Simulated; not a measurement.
# Na3Li3Fe2P2C2O14: paramagnetic NMR shifts

Wanted: contact shifts and dipolar anisotropies of 7Li, 31P and 23Na in paramagnetic Na3Li3Fe2P2C2O14 at 320 K.

Program: an electronic-structure code. Level of theory: DFT, PBEsol+U, plane-wave PAW, default files (PAW set soft_2), collinear spin, scalar-relativistic. Results are calculated unless marked as measured.

**1. The starting structure**

The cell holds 26 atoms: 2 Fe, 2 P, 3 Na, 14 O, 2 C and 3 Li. Its edges and angles: a = 5.057 Å, b = 6.786 Å, c = 8.669 Å, α = 89.1°, β = 87.2°, γ = 89.4°.

The cell is a computed entry of the Materials Project; it need not be the form that is stable at ambient conditions. The atoms were relaxed beforehand at this level of theory at fixed cell, with all moments parallel.

**2. Saturated spin state**

The hyperfine field is read from the state with all Fe moments parallel, which stands for the saturated paramagnet. A Hubbard U holds the open shell closer to the ion than the plain functional does, which changes how much spin reaches the ligands.

input.yaml

```yaml
crystal:
  lattice:
    - [5.057374, 0.0, 0.0]
    - [0.070527, 6.78529, 0.0]
    - [0.427685, 0.124178, 8.657767]
  atoms:
    - { symbol: Fe, position: [0.7920672219, 0.762456976, 0.3489881115], spin: 4.0 }
    - { symbol: Fe, position: [0.223201595, 0.2468204674, 0.6445876123], spin: 4.0 }
    - { symbol: P, position: [0.730478772, 0.249907748, 0.4067545555] }
    - { symbol: P, position: [0.2859558948, 0.7529945191, 0.5865325118] }
    - { symbol: Na, position: [0.2687039931, 0.4984514521, 0.2534734643] }
    - { symbol: Na, position: [0.7349884807, 0.5044031496, 0.7447210354] }
    - { symbol: Na, position: [0.7355391872, 0.9931386737, 0.7417338907] }
    - { symbol: O, position: [0.3771908241, 0.2240467655, 0.0917111628] }
    - { symbol: O, position: [0.9482691401, 0.7489985466, 0.0635205689] }
    - { symbol: O, position: [0.5406411678, 0.775896991, 0.1727375242] }
    - { symbol: O, position: [0.85263107, 0.0793738629, 0.3072529036] }
    - { symbol: O, position: [0.7896084584, 0.4398577991, 0.3103975157] }
    - { symbol: O, position: [0.4247151948, 0.2208718647, 0.4294402544] }
    - { symbol: O, position: [0.167113768, 0.7651887384, 0.4249844118] }
    - { symbol: O, position: [0.8465585883, 0.2539951587, 0.5687388248] }
    - { symbol: O, position: [0.5923564836, 0.7547698902, 0.5626418445] }
    - { symbol: O, position: [0.199023771, 0.5655886182, 0.6800182924] }
    - { symbol: O, position: [0.1933977681, 0.9280848929, 0.690807795] }
    - { symbol: O, position: [0.4463001939, 0.2440334805, 0.8355388096] }
    - { symbol: O, position: [0.0322988549, 0.2394537086, 0.9360260686] }
    - { symbol: O, position: [0.5934093863, 0.7471450924, 0.9169865774] }
    - { symbol: C, position: [0.6966261674, 0.7570967144, 0.0491351786] }
    - { symbol: C, position: [0.2820331274, 0.235290589, 0.9566399527] }
    - { symbol: Li, position: [0.7735456945, 0.2272230336, 0.1071271524] }
    - { symbol: Li, position: [0.2596565594, 0.0261120729, 0.2775560907] }
    - { symbol: Li, position: [0.2136906373, 0.7588001945, 0.8919488904] }
magnetization:
  spin_polarized: true
kpoints:
  mp_grid: { grid: [4, 3, 3] }
scf:
  lower_state_search: "off"
  occupations: { method: fermi_dirac, width: 0.02 }
hamiltonian:
  xc: pbesol
  hubbard: [{ species: Fe, l: d, u_eff: 4 }]
output:
  efg:
    contact_densities: true
    quadrupole_moments_barn: { Na: 0.104, O: -0.02558, Li: -0.0401 }
  forces: false
  write_density: true
  write_potential: true
  elf: true
  volumetric_format: npy
```

Run with:

```sh
$ dft run input.yaml --threads 4 --pin off --max-ram 16384MiB --backend cpu --events-out ev --progress --plain --runs-dir out
```

Numbers of over 12 decimals in the logs are rounded to 6 here.

What it wrote:

```text
[a pick of lines, long numbers rounded; other set-up, energy and force rows are left out]
Functional definition: PBEsol
Crystal: 26 atoms, lattice volume = 297.098 Å³
Basis set: ecut = 420 eV, 5829 PW (Γ)
Symmetry: 1 space group operations
Magnetic group: BNS 1.1 (UNI 1), of the structure as read, at distance tolerance 6.7e-5 Å
k-points: 19 of 36 (time reversal used)
Functional: x = pbesol(κ = 0.804, μ = 0.123457), c = pbesol(β = 0.046)
SCF iter   1: F=—  HF=-23802.414054 eV  |F-HF|=—  |Δ(HF+E_count)|=         —  Δρ=2.83e-1 (↑8.69e-2 ↓2.83e-1)  dr2=5.18e2  dr2_m=3.45e1  M=0.719 μB ∫|m|=1.148 μB  β_m=0.30  ethr=3.10e-3  ⟨swp⟩=6.6  Hψ=19165  notcnv=0  defer=164
preconditioner: auto → Kerker (q_TF=auto, 2.486 Å⁻¹)  [metal: Δε(μ)=0.010 eV  Ē_g=15.216 eV  σ=0.020 eV  W_gap=0.13  n_scr=74 (ndim 8)  ℏωp=24.0 eV  f_vac=0.000  D(μ)=18.08/eV (n_scr^D=184)]
SCF iter   2: F=—  HF=-23780.186842 eV  |F-HF|=—  |Δ(HF+E_count)|=    2.22e1  Δρ=8.18e-2 (↑6.84e-2 ↓8.18e-2)  dr2=4.80e1  dr2_m=1.06e0  M=8.458 μB ∫|m|=8.653 μB  β_m=0.30  ethr=3.10e-3  ⟨swp⟩=4.8  Hψ=12576  notcnv=0  defer=779
SCF iter   3: F=—  HF=-23772.618582 eV  |F-HF|=—  |Δ(HF+E_count)|=    7.57e0  Δρ=4.80e-2 (↑3.37e-2 ↓4.80e-2)  dr2=1.43e1  dr2_m=6.45e-1  M=8.000 μB ∫|m|=8.033 μB  β_m=0.30  ethr=3.10e-3  ⟨swp⟩=3.2  Hψ=8816  notcnv=0  defer=828
SCF iter   4: F=—  HF=-23771.483511 eV  |F-HF|=—  |Δ(HF+E_count)|=    1.14e0  Δρ=3.30e-2 (↑2.01e-2 ↓3.30e-2)  dr2=6.15e0  dr2_m=4.82e-1  M=8.000 μB ∫|m|=8.033 μB  β_m=0.50  ethr=3.10e-3  ⟨swp⟩=2.6  Hψ=8513  notcnv=0  defer=865
SCF iter   5: F=—  HF=-23772.129267 eV  |F-HF|=—  |Δ(HF+E_count)|=   6.46e-1  Δρ=1.48e-2 (↑1.00e-2 ↓1.48e-2)  dr2=2.23e0  dr2_m=6.72e-2  M=8.000 μB ∫|m|=8.046 μB  β_m=0.60  ethr=3.10e-3  ⟨swp⟩=2.9  Hψ=7134  notcnv=0  defer=839
SCF iter   6: F=—  HF=-23771.875435 eV  |F-HF|=—  |Δ(HF+E_count)|=   2.54e-1  Δρ=5.50e-3 (↑5.12e-3 ↓5.50e-3)  dr2=7.64e-1  dr2_m=9.34e-3  M=8.000 μB ∫|m|=8.038 μB  β_m=0.65  ethr=1.31e-3  ⟨swp⟩=3.1  Hψ=6319  notcnv=0  defer=822
SCF iter   7: F=—  HF=-23771.762249 eV  |F-HF|=—  |Δ(HF+E_count)|=   1.13e-1  Δρ=3.53e-3 (↑2.77e-3 ↓3.53e-3)  dr2=3.96e-1  dr2_m=3.18e-3  M=8.000 μB ∫|m|=8.036 μB  β_m=0.82  ethr=4.49e-4  ⟨swp⟩=2.9  Hψ=6300  notcnv=0  defer=822
SCF iter   8: F=—  HF=-23771.712339 eV  |F-HF|=—  |Δ(HF+E_count)|=   4.99e-2  Δρ=1.67e-3 (↑1.46e-3 ↓1.67e-3)  dr2=1.36e-1  dr2_m=5.58e-4  M=8.000 μB ∫|m|=8.033 μB  β_m=0.91  ethr=2.33e-4  ⟨swp⟩=2.7  Hψ=5419  notcnv=0  defer=827
SCF iter   9: F=—  HF=-23771.698637 eV  |F-HF|=—  |Δ(HF+E_count)|=   1.37e-2  Δρ=1.74e-3 (↑1.45e-3 ↓1.74e-3)  dr2=6.52e-2  dr2_m=9.55e-4  M=8.000 μB ∫|m|=8.032 μB  β_m=0.87  ethr=7.99e-5  ⟨swp⟩=3.2  Hψ=5987  notcnv=0  defer=827
preconditioner: auto → Resta (q_TF=auto, 2.486 Å⁻¹)  ε∞=3.3  [insulator: Δε(μ)=3.168 eV  Ē_g=17.103 eV  σ=0.020 eV  W_gap=1.00  n_scr=74 (ndim 8)  ℏωp=25.7 eV  f_vac=0.105  D(μ)=0.00/eV (n_scr^D=0)  ε∞_Penn≈3.3]
SCF iter  10: F=—  HF=-23771.684528 eV  |F-HF|=—  |Δ(HF+E_count)|=   1.41e-2  Δρ=1.30e-3 (↑9.41e-4 ↓1.30e-3)  dr2=1.24e-2  dr2_m=6.21e-4  M=8.000 μB ∫|m|=8.033 μB  β_m=0.94  ethr=3.83e-5  ⟨swp⟩=3.5  Hψ=7240  notcnv=0  defer=828
[...]
SCF iter  27: F=—  HF=-23771.700353 eV  |F-HF|=—  |Δ(HF+E_count)|=   1.28e-6  Δρ=4.38e-5 (↑6.31e-6 ↓4.38e-5)  dr2=1.61e-6  dr2_m=1.28e-6  M=8.000 μB ∫|m|=8.030 μB  β_m=0.92  ethr=1.75e-9  ⟨swp⟩=2.2  Hψ=7321  notcnv=0  defer=829
SCF iter  28: F=—  HF=-23771.700357 eV  |F-HF|=—  |Δ(HF+E_count)|=   4.55e-6  Δρ=1.52e-5 (↑8.19e-6 ↓1.52e-5)  dr2=6.44e-7  dr2_m=1.19e-7  M=8.000 μB ∫|m|=8.030 μB  β_m=0.96  ethr=9.45e-10  ⟨swp⟩=2.2  Hψ=6888  notcnv=0  defer=829
SCF iter  29: F=—  HF=-23771.700359 eV  |F-HF|=—  |Δ(HF+E_count)|=   1.64e-6  Δρ=1.17e-5 (↑7.36e-6 ↓1.17e-5)  dr2=4.33e-7  dr2_m=7.81e-8  M=8.000 μB ∫|m|=8.030 μB  β_m=0.98  ethr=3.79e-10  ⟨swp⟩=2.7  Hψ=7001  notcnv=0  defer=829
SCF iter  30: F=—  HF=-23771.700361 eV  |F-HF|=—  |Δ(HF+E_count)|=   1.68e-6  Δρ=9.80e-6 (↑4.28e-6 ↓9.80e-6)  dr2=2.16e-7  dr2_m=5.78e-8  M=8.000 μB ∫|m|=8.030 μB  β_m=0.99  ethr=2.54e-10  ⟨swp⟩=2.8  Hψ=7110  notcnv=0  defer=829
SCF iter  31: F=—  HF=-23771.700362 eV  |F-HF|=—  |Δ(HF+E_count)|=   1.79e-6  Δρ=9.48e-6 (↑5.01e-6 ↓9.48e-6)  dr2=2.56e-7  dr2_m=4.66e-8  M=8.000 μB ∫|m|=8.030 μB  β_m=1.00  ethr=1.27e-10  ⟨swp⟩=3.0  Hψ=7898  notcnv=0  defer=829
SCF iter  32: F=—  HF=-23771.700364 eV  |F-HF|=—  |Δ(HF+E_count)|=   1.25e-6  Δρ=9.46e-6 (↑5.60e-6 ↓9.46e-6)  dr2=3.27e-7  dr2_m=4.11e-8  M=8.000 μB ∫|m|=8.030 μB  β_m=1.00  ethr=1.27e-10  ⟨swp⟩=3.0  Hψ=8220  notcnv=0  defer=829
SCF iter  33: F=—  HF=-23771.700364 eV  |F-HF|=—  |Δ(HF+E_count)|=   7.68e-7  Δρ=8.74e-6 (↑4.46e-6 ↓8.74e-6)  dr2=2.08e-7  dr2_m=4.08e-8  M=8.000 μB ∫|m|=8.030 μB  β_m=1.00  ethr=1.27e-10  ⟨swp⟩=3.0  Hψ=8269  notcnv=0  defer=829
SCF iter  34: F=—  HF=-23771.700366 eV  |F-HF|=—  |Δ(HF+E_count)|=   1.30e-6  Δρ=6.16e-6 (↑4.56e-6 ↓6.16e-6)  dr2=1.37e-7  dr2_m=2.03e-8  M=8.000 μB ∫|m|=8.030 μB  β_m=1.00  ethr=1.22e-10  ⟨swp⟩=3.0  Hψ=8613  notcnv=0  defer=829
SCF iter  35: F=—  HF=-23771.700366 eV  |F-HF|=—  |Δ(HF+E_count)|=   3.40e-7  Δρ=5.54e-6 (↑4.16e-6 ↓5.54e-6)  dr2=1.58e-7  dr2_m=9.66e-9  M=8.000 μB ∫|m|=8.030 μB  β_m=0.95  ethr=5.88e-11  ⟨swp⟩=16.9  Hψ=26316  notcnv=0
[...]
atom   8  O  V_zz =   +11.580646   η = 0.9116   by run symmetry: allowed   C_q = -7.1629 MHz
            electrostatic potential = -619.125281 V   contact ρ = 2142.345923 e/Å³   contact ρ_s (e/Å³): all electrons +0.018335, valence +0.027923
  atom   9  O  V_zz =   +10.900740   η = 0.8433   by run symmetry: allowed   C_q = -6.7423 MHz
            electrostatic potential = -619.234258 V   contact ρ = 2142.982279 e/Å³   contact ρ_s (e/Å³): all electrons +0.162885, valence +0.189875
  atom  10  O  V_zz =   +11.281616   η = 0.5338   by run symmetry: allowed   C_q = -6.9779 MHz
            electrostatic potential = -619.053279 V   contact ρ = 2142.855887 e/Å³   contact ρ_s (e/Å³): all electrons +0.292460, valence +0.344685
  atom  11  O  V_zz =    +8.276001   η = 0.1657   by run symmetry: allowed   C_q = -5.1189 MHz
            electrostatic potential = -619.370364 V   contact ρ = 2142.576265 e/Å³   contact ρ_s (e/Å³): all electrons +0.426604, valence +0.465990
  atom  12  O  V_zz =    +8.343394   η = 0.2083   by run symmetry: allowed   C_q = -5.1606 MHz
            electrostatic potential = -619.468158 V   contact ρ = 2142.847617 e/Å³   contact ρ_s (e/Å³): all electrons +0.447202, valence +0.476797
  atom  13  O  V_zz =    +8.636191   η = 0.3949   by run symmetry: allowed   C_q = -5.3417 MHz
            electrostatic potential = -619.227319 V   contact ρ = 2142.399207 e/Å³   contact ρ_s (e/Å³): all electrons +0.355962, valence +0.392028
  atom  14  O  V_zz =    +9.068602   η = 0.1330   by run symmetry: allowed   C_q = -5.6091 MHz
            electrostatic potential = -619.236451 V   contact ρ = 2142.110726 e/Å³   contact ρ_s (e/Å³): all electrons +0.373408, valence +0.413200
  atom  15  O  V_zz =    +9.122900   η = 0.2403   by run symmetry: allowed   C_q = -5.6427 MHz
            electrostatic potential = -619.177298 V   contact ρ = 2142.050165 e/Å³   contact ρ_s (e/Å³): all electrons +0.382322, valence +0.422991
  atom  16  O  V_zz =    +8.662978   η = 0.3344   by run symmetry: allowed   C_q = -5.3582 MHz
            electrostatic potential = -619.456546 V   contact ρ = 2142.401442 e/Å³   contact ρ_s (e/Å³): all electrons +0.383376, valence +0.420190
  atom  17  O  V_zz =    +8.459941   η = 0.2770   by run symmetry: allowed   C_q = -5.2327 MHz
            electrostatic potential = -619.465127 V   contact ρ = 2142.701833 e/Å³   contact ρ_s (e/Å³): all electrons +0.456909, valence +0.491316
  atom  18  O  V_zz =    +8.312934   η = 0.2855   by run symmetry: allowed   C_q = -5.1417 MHz
            electrostatic potential = -619.440069 V   contact ρ = 2142.606965 e/Å³   contact ρ_s (e/Å³): all electrons +0.430759, valence +0.466940
  atom  19  O  V_zz =   +11.576676   η = 0.4789   by run symmetry: allowed   C_q = -7.1604 MHz
            electrostatic potential = -618.952945 V   contact ρ = 2142.567622 e/Å³   contact ρ_s (e/Å³): all electrons +0.296936, valence +0.346746
  atom  20  O  V_zz =   +11.031357   η = 0.8977   by run symmetry: allowed   C_q = -6.8231 MHz
            electrostatic potential = -619.179716 V   contact ρ = 2142.853300 e/Å³   contact ρ_s (e/Å³): all electrons +0.120726, valence +0.143682
  atom  21  O  V_zz =   +11.417344   η = 0.9374   by run symmetry: allowed   C_q = -7.0619 MHz
            electrostatic potential = -619.222831 V   contact ρ = 2142.262370 e/Å³   contact ρ_s (e/Å³): all electrons +0.013176, valence +0.023565
  atom  22  C  V_zz =    +2.500760   η = 0.1562   by run symmetry: allowed
            electrostatic potential = -408.296319 V   contact ρ = 860.078797 e/Å³   contact ρ_s (e/Å³): all electrons +0.029443, valence +0.032832
  atom  23  C  V_zz =    +2.484424   η = 0.1948   by run symmetry: allowed
            electrostatic potential = -408.190692 V   contact ρ = 860.052497 e/Å³   contact ρ_s (e/Å³): all electrons +0.028745, valence +0.032074
  atom  24  Li V_zz =    +0.209771   η = 0.8472   by run symmetry: allowed   C_q = -0.2034 MHz
            electrostatic potential = -167.365248 V   contact ρ = 92.979934 e/Å³   contact ρ_s (e/Å³): all electrons +0.004568, valence +0.004555
  atom  25  Li V_zz =    -0.061111   η = 0.5512   by run symmetry: allowed   C_q = +0.0593 MHz
            electrostatic potential = -167.093434 V   contact ρ = 92.843890 e/Å³   contact ρ_s (e/Å³): all electrons +0.000814, valence +0.000818
  atom  26  Li V_zz =    +0.203474   η = 0.9108   by run symmetry: allowed   C_q = -0.1973 MHz
            electrostatic potential = -167.393409 V   contact ρ = 92.981948 e/Å³   contact ρ_s (e/Å³): all electrons +0.005159, valence +0.005140
--- Band table (eV; the first three rows and the last of 38) ---
  k-point 0 ↑: bands = ["-83.2060", "-83.0094", "-50.4248", "-50.2153", "-48.9660", "-48.8339", "-48.7566", "-48.5138", "-44.9402", "-44.7227", "-44.7046", "-38.6661", "-38.5267", "-38.5018", "-17.4903", "-17.4562", "-17.0615", "-17.0366", "-17.0161", "-16.8659", "-16.8598", "-16.8314", "-16.8242", "-16.8000", "-16.7774", "-16.1584", "-16.0117", "-14.3713", "-14.3048", "-14.2195", "-14.1554", "-13.8144", "-13.7147",  [...]
  k-point 1 ↑: bands = ["-83.2060", "-83.0094", "-50.4248", "-50.2153", "-48.9660", "-48.8339", "-48.7566", "-48.5138", "-44.9402", "-44.7227", "-44.7046", "-38.6661", "-38.5267", "-38.5018", "-17.4905", "-17.4555", "-17.0624", "-17.0376", "-17.0224", "-16.8638", "-16.8520", "-16.8307", "-16.8214", "-16.7995", "-16.7774", "-16.1705", "-16.0112", "-14.3484", "-14.3032", "-14.2227", "-14.1566", "-13.8309", "-13.7144",  [...]
  k-point 2 ↑: bands = ["-83.2060", "-83.0094", "-50.4248", "-50.2153", "-48.9660", "-48.8339", "-48.7566", "-48.5138", "-44.9402", "-44.7226", "-44.7047", "-38.6661", "-38.5267", "-38.5018", "-17.4879", "-17.4562", "-17.0616", "-17.0370", "-17.0169", "-16.8631", "-16.8591", "-16.8305", "-16.8242", "-16.7957", "-16.7844", "-16.1326", "-16.0282", "-14.3576", "-14.3149", "-14.2190", "-14.1593", "-13.8041", "-13.7270",  [...]
  k-point 18 ↓: bands = ["-79.0144", "-78.8161", "-45.6598", "-45.4575", "-45.1657", "-45.0253", "-44.9781", "-44.9402", "-44.8274", "-44.7225", "-44.7046", "-38.6659", "-38.5255", "-38.5004", "-17.4377", "-17.4170", "-17.0652", "-17.0445", "-17.0181", "-16.8822", "-16.8530", "-16.8359", "-16.8181", "-16.7972", "-16.7894", "-16.0222", "-15.9247", "-14.3062", "-14.2710", "-14.2164", "-14.1545", "-13.7409", "-13.6734", [...]
Occupation matrices written to <dir>
[key lines of the parts left out:]
SCF converged after 36 iterations
Magnetization: 8.0000 μB (89.0000 up, 81.0000 down)
Free energy (F): -23771.700366 eV
Fermi energy:    6.641084 eV
```

Wall time 3.1 min (4 threads of Arm Neoverse V1, shared host); peak memory 1.8 GiB.

The cell holds 8.00 μB on 2 Fe, so S = 2.00. The contact field is B = (2μ₀/3) μB ρ_s, 7.769 T for 1 e/Å³, and A_iso = γB/(2πS) sums over all ions. The valence part leaves out the polarisation of the shells that the files keep in the core (H has none; for Li and Na most or all inner electrons count as valence):

| site | atom | atoms in cell | links to Fe | field (T) | valence part (T) | A_iso (MHz) |
| --- | --- | --- | --- | --- | --- | --- |
| Li(1) | 24 | 1 | 3 Fe through links of 125° (1), 138° (1) and 159° (1) | 0.0355 | 0.0354 | 0.294 |
| Li(2) | 25 | 1 | 3 Fe through links of 89 to 97° (3) and 115° (1) | 0.00632 | 0.00635 | 0.0523 |
| Li(3) | 26 | 1 | 3 Fe through links of 133° (2) and 154° (1) | 0.0401 | 0.0399 | 0.332 |
| P(1) | 3 | 1 | 4 Fe through links of 122 to 126° (2) and 134 to 138° (2) | 1.95 | 1.92 | 16.8 |
| P(2) | 4 | 1 | 4 Fe through links of 124 to 129° (2) and 134 to 136° (2) | 2.18 | 2.14 | 18.8 |
| Na(1) | 5 | 1 | 3 Fe through links of 68° (1), 81 to 87° (3), 97° (1) and 108° (1) | -0.0315 | -0.0303 | -0.178 |
| Na(2) | 6 | 1 | 3 Fe through links of 68° (1), 81 to 90° (3), 95° (1) and 117° (1) | -0.0236 | -0.0222 | -0.133 |
| Na(3) | 7 | 1 | 3 Fe through links of 68° (1), 79 to 85° (2), 89 to 94° (2) and 115° (1) | -0.0212 | -0.0198 | -0.119 |
| C(1) | 22 | 1 | 1 Fe through links of 80° (1) and 104° (1) | 0.229 | 0.255 | 1.22 |
| C(2) | 23 | 1 | 1 Fe through links of 80° (1) and 107° (1) | 0.223 | 0.249 | 1.20 |
| O(1) | 8 | 1 | no Fe within 3.2 Å | 0.142 | 0.217 | -0.411 |
| O(2) | 9 | 1 | bonded to 1 Fe at 2.56 Å | 1.27 | 1.48 | -3.65 |
| O(3) | 10 | 1 | bonded to 1 Fe at 2.04 Å | 2.27 | 2.68 | -6.56 |
| O(4) | 11 | 1 | bonded to 1 Fe at 2.20 Å | 3.31 | 3.62 | -9.57 |
| O(5) | 12 | 1 | bonded to 1 Fe at 2.22 Å | 3.47 | 3.70 | -10.0 |
| O(6) | 13 | 1 | bonded to 1 Fe at 2.09 Å | 2.77 | 3.05 | -7.98 |
| O(7) | 14 | 1 | bonded to 1 Fe at 2.04 Å | 2.90 | 3.21 | -8.38 |
| O(8) | 15 | 1 | bonded to 1 Fe at 2.05 Å | 2.97 | 3.29 | -8.58 |
| O(9) | 16 | 1 | bonded to 1 Fe at 2.07 Å | 2.98 | 3.26 | -8.60 |
| O(10) | 17 | 1 | bonded to 1 Fe at 2.19 Å | 3.55 | 3.82 | -10.2 |
| O(11) | 18 | 1 | bonded to 1 Fe at 2.20 Å | 3.35 | 3.63 | -9.66 |
| O(12) | 19 | 1 | bonded to 1 Fe at 2.05 Å | 2.31 | 2.69 | -6.66 |
| O(13) | 20 | 1 | bonded to 1 Fe at 2.66 Å | 0.938 | 1.12 | -2.71 |
| O(14) | 21 | 1 | no Fe within 3.2 Å | 0.102 | 0.183 | -0.296 |

Spin density in the ac plane at fractional y = 0.227, with atoms of Fe and P and O and C and Li within 0.2 Å of it.

Ten even steps from '_' (0.0 e/Å³) to '@' (5.5 e/Å³), each cell a mean:
```
____________________________
____________________________
____________________________
____________________________
____________________________
____________________________
____..--..__________________
__..++@@==__________________
__..++%%==__________________
____..::..__________________
____________________________
____________________________
____________________________
____________________________
____________________________
____________________________
____________________________
____________________________
____________________________
____________________________
____________________________
____________________________
____________________________
```
Columns run along a (5.1 Å), rows up along c (8.7 Å). Atoms in or near the plane, at fractional coordinates: Fe at (0.22, 0.64), P at (0.73, 0.41), O at (0.38, 0.09), O at (0.42, 0.43), O at (0.85, 0.57), O at (0.45, 0.84), O at (0.03, 0.94), C at (0.28, 0.96), Li at (0.77, 0.11).

(Continued in part 2 of 2.)

[Logs are printed without paths, hosts, clocks, repeated set-up lines and the standing remarks that a program may print on its own settings, such as how far it seeks lower states.]

[Hosts, paths, dates, database ids (printed as entryN), source tags and the programs' standing remarks are cut or masked in the printed files.]
